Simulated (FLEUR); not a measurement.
# Ta/1 ML Ni on Ta(001), 2 substrate layers: parallel and opposed starts

Aim: find out whether Ta/1 ML Ni on Ta(001), 2 substrate layers carries moments, and which collinear order costs least.

Method: PBE; all-electron FLAPW film, Dirac cores, scalar-relativistic bands, in FLEUR MaX-R8.1.

**1. The structure**

The cell holds 4 atoms: 3 Ta and 1 Ni. Cell: a = 3.303 Å, b = 3.303 Å, c = 18.240 Å, α = 90.0°, β = 90.0°, γ = 90.0°. Pseudomorphic film on a typed substrate lattice, hard-sphere layer spacings, unrelaxed. Vacuum lies along c.

The settings of this session are cheaper than careful work needs (see the inputs), so it shows what such settings give, not the properties of the crystal.

**2. Run 1 (ferro +)**

The parallel start comes first: it shows whether parallel moments hold.

inpgen writes inp.xml from crystal.txt; cutoffs, mixing, functional, smearing and local orbitals are then set in the file. The k list default-1 (kpts.xml, not shown) is a Γ-centred 4×4×1 mesh; where the ranks do not divide the number of points, some are split in two of half the weight.

File inp.xml:

```
<?xml version="1.0" encoding="UTF-8" standalone="no"?>
<fleurInput fleurInputVersion="0.39">
   <comment>
      Ta3Ni
   </comment>
   <calculationSetup>
      <cutoffs Kmax="3.6" Gmax="9.0" GmaxXC="9.0" numbands="0"/>
      <scfLoop itmax="120" minDistance="0.00002" maxIterBroyd="15" imix="Anderson" alpha="0.03" precondParam="0.0" spinf="2.0" sdNocoIR="T"/>
      <coreElectrons ctail="T" frcor="F" kcrel="0" coretail_lmax="0"/>
      <xcFunctional name="pbe" relativisticCorrections="F"/>
      <magnetism jspins="2"/>
      <soc l_soc="F" theta="0.0" phi="0.0" spav="F"/>
      <expertModes spex="0" secvar="F"/>
      <geometryOptimization l_f="F" forcealpha="1.0" forcemix="BFGS" epsdisp="0.00001" epsforce="0.00001"/>
      <ldaU l_linMix="F" mixParam="0.05" spinf="1.0"/>
   </calculationSetup>
   <cell>
      <bzIntegration valenceElectrons="99.0" mode="hist" fermiSmearingEnergy="0.00293995">
         <kPointListSelection listName="default-1"/>
         <xi:include xmlns:xi="http://www.w3.org/2001/XInclude" href="kpts.xml"> </xi:include>
      </bzIntegration>
      <xi:include xmlns:xi="http://www.w3.org/2001/XInclude" href="sym.xml"> </xi:include>
      <filmLattice scale="1.0" dVac="13.45" dTilda="15.95">
         <bravaisMatrixFilm>
            <row-1>    6.2409339100589758     0.0000000000000000</row-1>
            <row-2>    0.0000000000000000     6.2409339100589758</row-2>
         </bravaisMatrixFilm>
         <vacuumEnergyParameters vacuum="1" spinUp="-.25" spinDown="-.25"/>
         <vacuumEnergyParameters vacuum="2" spinUp="-.25" spinDown="-.25"/>
      </filmLattice>
   </cell>
   <atomSpecies>
      <species name="Tantalum (Ta)" element="Ta" atomicNumber="73">
         <mtSphere radius="2.32" gridPoints="767" logIncrement="0.017"/>
         <atomicCutoffs lmax="8" lnonsphr="6"/>
         <electronConfig flipSpins="F">
            <coreConfig>(1s1/2) (2s1/2) (2p1/2) (2p3/2) (3s1/2) (3p1/2) (3p3/2) (4s1/2) (3d3/2) (3d5/2) (4p1/2) (4p3/2) (4d3/2) (4d5/2)</coreConfig>
            <valenceConfig>(5s1/2) (5p1/2) (5p3/2) (6s1/2) (4f5/2) (4f7/2) (5d3/2) (5d5/2)</valenceConfig>
            <stateOccupation state="(5d3/2)" spinUp="0.600000" spinDown="0.600000"/>
            <stateOccupation state="(5d5/2)" spinUp="0.900000" spinDown="0.900000"/>
         </electronConfig>
         <energyParameters s="6" p="6" d="5" f="5"/>
         <lo type="SCLO" l="0" n="5" eDeriv="0"/>
         <lo type="SCLO" l="1" n="5" eDeriv="0"/>
         <lo type="SCLO" l="3" n="4" eDeriv="0"/>
      </species>
      <species name="Nickel (Ni1.000" element="Ni" atomicNumber="28">
         <mtSphere radius="2.47" gridPoints="817" logIncrement="0.015"/>
         <atomicCutoffs lmax="10" lnonsphr="8"/>
         <electronConfig flipSpins="F">
            <coreConfig>(1s1/2) (2s1/2) (2p1/2) (2p3/2)</coreConfig>
            <valenceConfig>(3s1/2) (3p1/2) (3p3/2) (4s1/2) (3d3/2) (3d5/2)</valenceConfig>
            <stateOccupation state="(3d3/2)" spinUp="1.6" spinDown="1.6"/>
            <stateOccupation state="(3d5/2)" spinUp="2.9" spinDown="1.9"/>
         </electronConfig>
         <energyParameters s="4" p="4" d="3" f="4"/>
         <lo type="SCLO" l="0" n="3" eDeriv="0"/>
         <lo type="SCLO" l="1" n="3" eDeriv="0"/>
      </species>
   </atomSpecies>
   <atomGroups>
      <atomGroup species="Tantalum (Ta)">
         <filmPos label="                   1">.0000000000 .0000000000 -4.0064833023</filmPos>
         <force calculate="T" relaxXYZ="TTT"/>
      </atomGroup>
      <atomGroup species="Tantalum (Ta)">
         <filmPos label="                   2">1.000/2.000 1.000/2.000 -.8859941738</filmPos>
         <force calculate="T" relaxXYZ="TTT"/>
      </atomGroup>
      <atomGroup species="Nickel (Ni1.000">
         <filmPos label="                   3">.0000000000 .0000000000 1.5602445642</filmPos>
         <force calculate="T" relaxXYZ="TTT"/>
      </atomGroup>
      <atomGroup species="Tantalum (Ta)">
         <filmPos label="                   4">1.000/2.000 1.000/2.000 4.0064833023</filmPos>
         <force calculate="T" relaxXYZ="TTT"/>
      </atomGroup>
   </atomGroups>
   <output dos="F" band="F" slice="F">
      <bandDOS minEnergy="-.5*Htr" maxEnergy="0.5*Htr" sigma="0.015" storeEVData="T"/>
      <plotting iplot="0" polar="F">
         <plot TwoD="T" vec1="  1.0  0.0  0.0" vec2="  0.0  1.0  0.0" vec3="  0.0  0.0  1.0" zero="  0.0  0.0 -0.5" file="plot"/>
      </plotting>
      <moessbauerParams electricFieldGradient="F" isomerShift="F" coreHyperfine="F" valenceHyperfine="F"/>
   </output>
</fleurInput>
```

File crystal.txt:

```
Ta3Ni
&input film=T cartesian=F /
3.30256000000  0.00000000000  0.00000000000
0.00000000000  3.30256000000  0.00000000000
0.00000000000  0.00000000000  1.00000000000
1.8897261246
1.0 1.0 1.0

4
73 0.00000000000  0.00000000000  -4.00648330225
73 0.50000000000  0.50000000000  -0.88599417383
28 0.00000000000  0.00000000000  1.56024456421 : 1.000
73 0.50000000000  0.50000000000  4.00648330225

&kpt div1=4 div2=4 div3=1 gamma=T /
```

Command:

```sh
$ OMP_NUM_THREADS=1 inpgen -f crystal.txt > inpgen.log  # inp.xml is then edited as shown
$ OMP_NUM_THREADS=2 mpirun -n 2 fleur_MPI > fleur.log
```

What it wrote:

```text
Welcome to FLEUR        (www.flapw.de)
      MaX-Release 8.1          (www.max-centre.eu)

 ========== k-point set info ==========
 Selected k-point list: default-1
 k-point list type: mesh
 4 x 4 x 1
 Number of k points: 6

 ------------Calculation Setup---------------------------
 Number of MPI-tasks      :            2
 Number of PE/node        :            2
 Number of OMP-threads    :            2
 k-points in parallel     :            2
 pe's per k-point         :            1
 No of k-point loops      :            3
 Eigenvalue solver        :       lapack
 Number of basis functions:          580
 Approximate size of matrices (H+S) per k-point:         0.010 GB
 --------------------------------------------------------
 Iteration:     1   Distance:      24.65764471 me/bohr^3
 Iteration:     2   Distance:      17.93814711 me/bohr^3
 Iteration:     3   Distance:      17.69555737 me/bohr^3
 Iteration:     4   Distance:      13.32876252 me/bohr^3
 Iteration:     5   Distance:      13.11468447 me/bohr^3
 Iteration:     6   Distance:      15.11699929 me/bohr^3
 Iteration:     7   Distance:      14.16080209 me/bohr^3
 Iteration:     8   Distance:      11.74062006 me/bohr^3
 Iteration:     9   Distance:       4.74152222 me/bohr^3
 Iteration:    10   Distance:       4.16453938 me/bohr^3
[... 51 iterations left out ...]
 Iteration:    62   Distance:       0.00029987 me/bohr^3
 Iteration:    63   Distance:       0.00020974 me/bohr^3
 Iteration:    64   Distance:       0.00014713 me/bohr^3
 Iteration:    65   Distance:       0.00015512 me/bohr^3
 Iteration:    66   Distance:       0.00010604 me/bohr^3
 Iteration:    67   Distance:       0.00006334 me/bohr^3
 Iteration:    68   Distance:       0.00005182 me/bohr^3
 Iteration:    69   Distance:       0.00005477 me/bohr^3
 Iteration:    70   Distance:       0.00002857 me/bohr^3
 Iteration:    71   Distance:       0.00001858 me/bohr^3

 ********************************************************************
 Run finished successfully
 Stop message:
   all done
 ********************************************************************

--- out.xml (last complete iteration) ---
<iteration numberForCurrentRun="   71" overallNumber="   71">
         [... left out ...]
         <bandgap value="0.0610823028" units="eV"/>
         <sumValenceSingleParticleEnergies value="-106.0454193431" units="Htr"/>
         <FermiEnergy value="-0.1444054996" units="Htr"/>
         <valenceDensity>
            <mtCharges spin="1">
               <mtCharge atomType="1" total="12.1558572" s="1.1313116" p="2.9691336" d="1.0643671" f="6.9901074"/>
               <mtCharge atomType="2" total="12.2081965" s="1.1318942" p="3.0102038" d="1.0665495" f="6.9967671"/>
               <mtCharge atomType="3" total="8.9515398" s="1.3150427" p="3.3193155" d="4.2934462" f="0.0181640"/>
               <mtCharge atomType="4" total="12.2521596" s="1.1323278" p="2.9692087" d="1.1563265" f="6.9923901"/>
            </mtCharges>
            <mtCharges spin="2">
               <mtCharge atomType="1" total="11.9690759" s="1.1290158" p="2.9641474" d="0.8853318" f="6.9898111"/>
               <mtCharge atomType="2" total="12.0721533" s="1.1317595" p="3.0011889" d="0.9418800" f="6.9951477"/>
               <mtCharge atomType="3" total="8.7851918" s="1.3152127" p="3.3135299" d="4.1371466" f="0.0147683"/>
               <mtCharge atomType="4" total="11.9105031" s="1.1201196" p="2.9637867" d="0.8327942" f="6.9921885"/>
            </mtCharges>
            <spinDependentCharge spin="1" total="50.1478897" interstitial="4.2837830" mtSpheres="45.5677531" vacuum1="0.1539388" vacuum2="0.1424147"/>
            <spinDependentCharge spin="2" total="48.8521106" interstitial="3.9221945" mtSpheres="44.7369240" vacuum1="0.0880476" vacuum2="0.1049445"/>
            <totalCharge value="99.0000002885"/>
         </valenceDensity>
         [... left out ...]
         <allElectronCharges>
            <spinDependentCharge spin="1" total="124.1478896" interstitial="4.2837956" mtSpheres="119.5677405" vacuum1="0.1539388" vacuum2="0.1424147"/>
            <spinDependentCharge spin="2" total="122.8521106" interstitial="3.9222070" mtSpheres="118.7369115" vacuum1="0.0880476" vacuum2="0.1049445"/>
            <totalCharge value="247.0000002622"/>
         </allElectronCharges>
         <magneticMomentsInMTSpheres units="muBohr">
            <globalMagMoment atomType="1" vec="0.00000   0.00000   0.18678"/>
            <localMagMoment atomType="1" vec="0.00000   0.00000   0.18678"/>
            <globalMagMoment atomType="2" vec="0.00000   0.00000   0.13604"/>
            <localMagMoment atomType="2" vec="0.00000   0.00000   0.13604"/>
            <globalMagMoment atomType="3" vec="0.00000   0.00000   0.16635"/>
            <localMagMoment atomType="3" vec="0.00000   0.00000   0.16635"/>
            <globalMagMoment atomType="4" vec="0.00000   0.00000   0.34166"/>
            <localMagMoment atomType="4" vec="0.00000   0.00000   0.34166"/>
         </magneticMomentsInMTSpheres>
         <moessbauerParams unitsHFF="kG" unitsIS="e/bohr^3" unitsEFG="Htr/bohr^2">
         </moessbauerParams>
         <totalEnergy value="   -48399.0033182637" units="Htr">
            <sumOfEigenvalues value="   -29679.5842937702">
               <coreElectrons value="-29573.5388744271"/>
               <valenceElectrons value="-106.0454193431"/>
            </sumOfEigenvalues>
            <densityCoulombPotentialIntegral value="-82527.2027018423"/>
            <densityEffectivePotentialIntegral value="-83856.2460917113"/>
            <chargeDenXCDenIntegral value="-1016.3362549924"/>
            <FockExchangeEnergyValence value="0.0000000000"/>
            <FockExchangeEnergyCore value="0.0000000000"/>
            <atomTypeDependentContributions atomType="1">
               <electronNucleiInteractionDifferentMTs value="19455.7332481296"/>
               <MadelungTerm value="-32.9985048414"/>
            </atomTypeDependentContributions>
            <atomTypeDependentContributions atomType="2">
               <electronNucleiInteractionDifferentMTs value="19458.8364886403"/>
               <MadelungTerm value="-31.1002560207"/>
            </atomTypeDependentContributions>
            <atomTypeDependentContributions atomType="3">
               <electronNucleiInteractionDifferentMTs value="1828.7477108667"/>
               <MadelungTerm value="0.4816899525"/>
            </atomTypeDependentContributions>
            <atomTypeDependentContributions atomType="4">
               <electronNucleiInteractionDifferentMTs value="19456.4996425248"/>
               <MadelungTerm value="-32.2933492202"/>
            </atomTypeDependentContributions>
            <tkbTimesEntropy value="0.0050913629"/>
            <freeEnergy value="-48399.0084096266"/>
            <extrapolationTo0K value="-48399.0058639452"/>
         </totalEnergy>
         <densityConvergence units="me/bohr^3">
            <chargeDensity spin="1" distance="0.0000108427"/>
            <chargeDensity spin="2" distance="0.0000100414"/>
            <overallChargeDensity distance="0.0000095767"/>
            <spinDensity distance="0.0000185762"/>
         </densityConvergence>
      </iteration>
```

Wall time 2.5 min (2 MPI ranks of Arm Neoverse V2, shared host); peak memory 0.25 GiB.

Spin moment in the muffin-tin sphere by atom:

```tsv
atom	spin moment in the muffin-tin sphere (μB)
Ta1	0.187
Ta2	0.136
Ni3	0.166
Ta4	0.342
```

This step gave:

```yaml
free_energy: -1317004.1118 eV
program_s_band_gap_on_this_mesh_in_a_metal_only_a_level_spacing: 0.06108 eV
magnetization: 1.296 μB
final_state: ferromagnetic
```

After 71 cycles the largest moment stands at 0.342 μB.

**3. Start 2: antiferro q=(0,1/2,0) +-**

Another pattern of signs weighs the neighbour shells otherwise.

The cell is doubled to 8 atoms to hold this order. The mesh is halved along the doubled vector, so that both cells sample the same points. The k list default-1 (kpts.xml, not shown) is a Γ-centred 4×2×1 mesh.

Changes to inp.xml since step 2:

```diff
@@ -17,3 +17,3 @@
    <cell>
-      <bzIntegration valenceElectrons="99.0" mode="hist" fermiSmearingEnergy="0.00293995">
+      <bzIntegration valenceElectrons="198.0" mode="hist" fermiSmearingEnergy="0.00293995">
          <kPointListSelection listName="default-1"/>
@@ -25,3 +25,3 @@
             <row-1>    6.2409339100589758     0.0000000000000000</row-1>
-            <row-2>    0.0000000000000000     6.2409339100589758</row-2>
+            <row-2>    0.0000000000000000    12.4818678201179516</row-2>
          </bravaisMatrixFilm>
@@ -59,2 +59,15 @@
       </species>
+      <species name="Nickel (Ni-1.000" element="Ni" atomicNumber="28">
+         <mtSphere radius="2.47" gridPoints="817" logIncrement="0.015"/>
+         <atomicCutoffs lmax="10" lnonsphr="8"/>
+         <electronConfig flipSpins="F">
+            <coreConfig>(1s1/2) (2s1/2) (2p1/2) (2p3/2)</coreConfig>
+            <valenceConfig>(3s1/2) (3p1/2) (3p3/2) (4s1/2) (3d3/2) (3d5/2)</valenceConfig>
+            <stateOccupation state="(3d3/2)" spinUp="1.6" spinDown="1.6"/>
+            <stateOccupation state="(3d5/2)" spinUp="1.9" spinDown="2.9"/>
+         </electronConfig>
+         <energyParameters s="4" p="4" d="3" f="4"/>
+         <lo type="SCLO" l="0" n="3" eDeriv="0"/>
+         <lo type="SCLO" l="1" n="3" eDeriv="0"/>
+      </species>
    </atomSpecies>
@@ -66,3 +79,8 @@
       <atomGroup species="Tantalum (Ta)">
-         <filmPos label="                   2">1.000/2.000 1.000/2.000 -.8859941738</filmPos>
+         <filmPos label="                   2">.0000000000 1.000/2.000 -4.0064833023</filmPos>
+         <force calculate="T" relaxXYZ="TTT"/>
+      </atomGroup>
+      <atomGroup species="Tantalum (Ta)">
+         <filmPos label="                   3">1.000/2.000 1.000/4.000 -.8859941738</filmPos>
+         <filmPos label="                   4">1.000/2.000 -1.000/4.000 -.8859941738</filmPos>
          <force calculate="T" relaxXYZ="TTT"/>
@@ -70,3 +88,7 @@
       <atomGroup species="Nickel (Ni1.000">
-         <filmPos label="                   3">.0000000000 .0000000000 1.5602445642</filmPos>
+         <filmPos label="                   5">.0000000000 .0000000000 1.5602445642</filmPos>
+         <force calculate="T" relaxXYZ="TTT"/>
+      </atomGroup>
+      <atomGroup species="Nickel (Ni-1.000">
+         <filmPos label="                   6">.0000000000 1.000/2.000 1.5602445642</filmPos>
          <force calculate="T" relaxXYZ="TTT"/>
@@ -74,3 +96,4 @@
       <atomGroup species="Tantalum (Ta)">
-         <filmPos label="                   4">1.000/2.000 1.000/2.000 4.0064833023</filmPos>
+         <filmPos label="                   7">1.000/2.000 1.000/4.000 4.0064833023</filmPos>
+         <filmPos label="                   8">1.000/2.000 -1.000/4.000 4.0064833023</filmPos>
          <force calculate="T" relaxXYZ="TTT"/>
```

File crystal.txt:

```
Ta3Ni
&input film=T cartesian=F /
3.30256000000  0.00000000000  0.00000000000
0.00000000000  6.60512000000  0.00000000000
0.00000000000  0.00000000000  1.00000000000
1.8897261246
1.0 1.0 1.0

8
73 0.00000000000  0.00000000000  -4.00648330225
73 0.00000000000  0.50000000000  -4.00648330225
73 0.50000000000  0.25000000000  -0.88599417383
73 0.50000000000  0.75000000000  -0.88599417383
28 0.00000000000  0.00000000000  1.56024456421 : 1.000
28 0.00000000000  0.50000000000  1.56024456421 : -1.000
73 0.50000000000  0.25000000000  4.00648330225
73 0.50000000000  0.75000000000  4.00648330225

&kpt div1=4 div2=2 div3=1 gamma=T /
```

What it wrote:

```text
[banner, memory and clock lines left out]
Welcome to FLEUR        (www.flapw.de)
      MaX-Release 8.1          (www.max-centre.eu)

 ========== k-point set info ==========
 Selected k-point list: default-1
 k-point list type: mesh
 4 x 2 x 1
 Number of k points: 6

 [... set-up left out ...]
 Iteration:     1   Distance:      24.67527884 me/bohr^3
 Iteration:     2   Distance:      17.94193535 me/bohr^3
 Iteration:     3   Distance:      18.14916917 me/bohr^3
 Iteration:     4   Distance:      13.15770338 me/bohr^3
 Iteration:     5   Distance:      13.09064947 me/bohr^3
 Iteration:     6   Distance:      15.50281779 me/bohr^3
 Iteration:     7   Distance:      14.49272529 me/bohr^3
 Iteration:     8   Distance:      13.34341783 me/bohr^3
[... lines left out ...]
[... 18 iterations left out ...]
[... lines left out ...]
 Iteration:    33   Distance:       0.14069724 me/bohr^3
 Iteration:    34   Distance:       0.13206953 me/bohr^3
 Iteration:    35   Distance:       0.09998098 me/bohr^3
 Iteration:    36   Distance:       0.09278139 me/bohr^3
 Iteration:    37   Distance:       0.04974979 me/bohr^3
 Iteration:    38   Distance:       0.04569354 me/bohr^3

--- out.xml (last complete iteration) ---
<iteration numberForCurrentRun="   38" overallNumber="   38">
         [... left out ...]
         <bandgap value="0.0460185190" units="eV"/>
         <sumValenceSingleParticleEnergies value="-212.4304259069" units="Htr"/>
         <FermiEnergy value="-0.1458617101" units="Htr"/>
         [... left out ...]
         <magneticMomentsInMTSpheres units="muBohr">
            <globalMagMoment atomType="1" vec="0.00000   0.00000   0.00589"/>
            <globalMagMoment atomType="2" vec="0.00000   0.00000  -0.00589"/>
            <globalMagMoment atomType="3" vec="0.00000   0.00000   0.00000"/>
            <globalMagMoment atomType="4" vec="0.00000   0.00000   0.00363"/>
            <globalMagMoment atomType="5" vec="0.00000   0.00000  -0.00364"/>
            <globalMagMoment atomType="6" vec="0.00000   0.00000   0.00000"/>
         </magneticMomentsInMTSpheres>
         [... left out ...]
         <totalEnergy value="   -96798.0016577648" units="Htr">
            <sumOfEigenvalues value="   -59360.0510750050">
               <coreElectrons value="-59147.6206490981"/>
               <valenceElectrons value="-212.4304259069"/>
            </sumOfEigenvalues>
            <densityCoulombPotentialIntegral value="-165055.2413818213"/>
            <densityEffectivePotentialIntegral value="-167713.3074138309"/>
            <chargeDenXCDenIntegral value="-2032.6568754630"/>
            <FockExchangeEnergyValence value="0.0000000000"/>
            <FockExchangeEnergyCore value="0.0000000000"/>
         [... left out ...]
            <atomTypeDependentContributions atomType="4">
               <electronNucleiInteractionDifferentMTs value="1828.7306884418"/>
               <MadelungTerm value="0.4965103630"/>
[... rest left out ...]
```

Wall time 6.9 min (2 MPI ranks); peak memory 0.55 GiB.

The run was cut off at its time limit.

After 38 cycles the density distance stands at 0.046 me/bohr³, still falling.

(Continued in part 2 of 3.)

[Logs and program files are shortened in this print: banners, set-up blocks, solver, clock and traceback lines can be left out without a mark of their own.]

[Logs are printed without paths, hosts, clocks, repeated set-up lines and the standing remarks that a program may print on its own settings, such as how far it seeks lower states.]

[Hosts, paths, dates, database ids (printed as entryN), source tags and the programs' standing remarks are cut or masked in the printed files.]

[Where a cell is said to come from a database of computed structures, the database is the Materials Project.]
